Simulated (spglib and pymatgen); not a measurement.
Space group R-3m, hexagonal axes (No. 166); a = b = 3.976 Å, c = 19.519 Å, α = β = 90.00°, γ = 120.00°

```json
[
 {"atom": "Sm", "site": "3b", "symmetry": "-3m", "x": "0.0000", "y": "0.0000", "z": "0.5000"},
 {"atom": "Gd", "site": "3a", "symmetry": "-3m", "x": "0.0000", "y": "0.0000", "z": "0.0000"},
 {"atom": "S", "site": "6c", "symmetry": "3m", "x": "0.0000", "y": "0.0000", "z": "0.2518"}
]
```

Task: Expand the sites to the full conventional cell.

Result: 12 atoms, in fractional coordinates:

```csv
atom,x,y,z
Sm,0.0000,0.0000,0.5000
Sm,0.3333,0.6667,0.1667
Sm,0.6667,0.3333,0.8333
Gd,0.0000,0.0000,0.0000
Gd,0.3333,0.6667,0.6667
Gd,0.6667,0.3333,0.3333
S,0.0000,0.0000,0.2518
S,0.0000,0.0000,0.7482
S,0.3333,0.6667,0.4149
S,0.3333,0.6667,0.9185
S,0.6667,0.3333,0.0815
S,0.6667,0.3333,0.5851
```

Structure: Materials Project mp-1219007, relaxed with DFT. By spglib and pymatgen, symprec 0.01 Å.
